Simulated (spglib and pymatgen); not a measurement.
```cif
data_Cs2Se6Ta2
_chemical_formula_sum 'Cs2 Ta2 Se6'
_space_group_name_H-M_alt 'P63mc'
_space_group_IT_number 186
_space_group_name_Hall 'P 6c -2c'
_cell_length_a 7.68438
_cell_length_b 7.68438
_cell_length_c 6.18528
_cell_angle_alpha 90.000
_cell_angle_beta 90.000
_cell_angle_gamma 120.000
loop_
_atom_site_label
_atom_site_type_symbol
_atom_site_symmetry_multiplicity
_atom_site_Wyckoff_symbol
_atom_site_fract_x
_atom_site_fract_y
_atom_site_fract_z
_atom_site_occupancy
Cs1 Cs 2 b 0.33333 0.66667 0.25225 1
Ta1 Ta 2 a 0.00000 0.00000 0.45510 1
Se1 Se 6 c 0.31451 0.15725 0.24934 1
```

Task: Decompose the zone-centre vibrations into irreducible representations and say which are IR or Raman active.

Result: Point group 6mm, 10 atoms in the primitive cell, 30 modes. Γ = 4A1 + A2 + 4B1 + B2 + 5E1 + 5E2. Acoustic: A1 + E1. IR active: 3A1 + 4E1. Raman active: 3A1 + 4E1 + 5E2. Silent: A2 + 4B1 + B2. (Labels as in phonopy's character tables, standard setting.)

The structure is the DFT-relaxed one (GGA, GGA+U or r2SCAN) of Materials Project entry mp-1225880. By spglib and pymatgen, symprec 0.01 Å.
